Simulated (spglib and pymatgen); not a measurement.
**BaHIO: one structure**

```
CELL_PARAMETERS angstrom
      8.13529     0.00000     0.00000
      0.00000     4.55922     0.00000
      0.00000     0.00000    11.22344
ATOMIC_POSITIONS crystal
  Ba 0.18928 0.25000 0.91896
  Ba 0.81072 0.75000 0.08104
  Ba 0.31072 0.75000 0.41896
  Ba 0.68928 0.25000 0.58104
  H  0.28974 0.25000 0.59984
  H  0.71026 0.75000 0.40016
  H  0.21026 0.75000 0.09984
  H  0.78974 0.25000 0.90016
  I  0.02886 0.75000 0.68123
  I  0.97114 0.25000 0.31877
  I  0.47114 0.25000 0.18123
  I  0.52886 0.75000 0.81877
  O  0.36907 0.25000 0.53430
  O  0.63093 0.75000 0.46570
  O  0.13093 0.75000 0.03430
  O  0.86907 0.25000 0.96570
```

Question: Give the reciprocal lattice vectors (with 2π) and the volume of the Brillouin zone.

Answer: rows in 1/Å:
```
0.7723  0.0000  0.0000
0.0000  1.3781  0.0000
0.0000  0.0000  0.5598
```

Zone volume 0.5959 Å⁻³.

Question: Reduce the Γ-centred 4×6×2 Monkhorst–Pack mesh by symmetry and time reversal: how many points are left?

Answer: 24 of 48.

Structure: Materials Project mp-643384, relaxed with DFT. By spglib and pymatgen, symprec 0.01 Å.
